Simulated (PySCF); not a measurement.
Gas-phase reaction: 2 AlH(CH3)2 + 2 C → 2 AlCH3 + C4H8 (isobutene)

Method: PySCF energies plus ideal-gas RRHO corrections (1 bar). † marks an energy on the PBE0/def2-TZVP geometry and frequencies. MP2 and CCSD(T) freeze the core. Open shells (unrestricted): C (multiplicity 3, electronic degeneracy 9); the rest are closed-shell singlets. Spin-orbit splitting is ignored; it lowers the true energy and changes the entropy of C. Methyl groups turn as free rotors in AlH(CH3)2. AlH(CH3)2, AlCH3: computed as isolated molecules; such fragments, hydroxides, amides, oligomers or adducts are transient or little studied in the gas. MP2 isn't extrapolated to the basis-set limit; its ΔH°(298 K) is -1097.8 kJ in def2-SVP and -1094.9 kJ in def2-TZVPP. CCSD(T) isn't extrapolated to the basis-set limit. The harmonic model lacks anharmonicity and excited electronic states, which grow with temperature; levels with a mode under 35 cm⁻¹ are left out. Internal rotation in C4H8 (isobutene) is treated as a harmonic vibration of one conformer, which makes the entropy rough.

```tsv
level	ΔE electronic, kJ	ΔH°(298 K), kJ	ΔS°(298 K), J/K	ΔG°(1400 K), kJ
BLYP/def2-TZVP†	-1153	-1105	-168	-847
CCSD(T)/def2-SVP†	-1129	-1081	-168	-823
HF/def2-TZVP†	-782	-734	-168	-476
M06-2X/def2-TZVP†	-1157	-1109	-168	-851
MP2/def2-SVP†	-1146	-1098	-168	-840
MP2/def2-TZVPP†	-1143	-1095	-168	-837
r2SCAN/def2-TZVP†	-1118	-1070	-168	-812
LDA/def2-TZVP†	-1381	-1333	-168	-1075
ωB97M-V/def2-TZVP†	-1147	-1099	-168	-841
```
ΔH° is lowest at LDA/def2-TZVP† and highest at HF/def2-TZVP†. No reference value is set beside these.
